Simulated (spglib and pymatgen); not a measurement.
This cell was written in a non-standard basis with a shifted origin.

```
CELL_PARAMETERS angstrom
      5.24191     2.10477    -4.42815
      3.73606    -3.46367     1.68563
     -4.91839    -1.74950    -1.23545
ATOMIC_POSITIONS crystal
  Na 0.12701 0.62623 0.78812
  Na 0.12701 0.27673 0.08912
  Na 0.12701 0.95148 0.43862
  Ni 0.62701 0.11768 0.27102
  Ni 0.62701 0.78528 0.60622
  O  0.42261 0.06508 0.41572
  O  0.42271 0.70128 0.73432
  O  0.83141 0.51938 0.82452
  O  0.42261 0.38358 0.05272
  O  0.83131 0.20168 0.14292
  O  0.83141 0.83788 0.46152
  Sb 0.62701 0.45148 0.93862
```

### Question
Find the space group, the conventional cell and the occupied Wyckoff positions.

### Answer
Monoclinic, point group 2/m, Pearson symbol mS24; the primitive cell holds 12 atoms. Sites, in one of the equivalent choices of origin:

Space group C2/m (No. 12); a = 5.366 Å, b = 9.291 Å, c = 5.684 Å, α = γ = 90.00°, β = 108.28°

```
atom  site  symmetry       x       y       z
----  ----  --------  ------  ------  ------
Na      2c       2/m  0.5000  0.5000  0.5000
Na      4h         2  0.5000  0.1747  0.5000
Ni      4g         2  0.0000  0.1662  0.0000
Sb      2b       2/m  0.0000  0.5000  0.0000
O       4i         m  0.2502  0.0000  0.2043
O       8j         1  0.2271  0.3407  0.2044
```

Coordinates from mp-971678 of the Materials Project (computed, not measured). (spglib and pymatgen; tolerance 0.01 Å.)
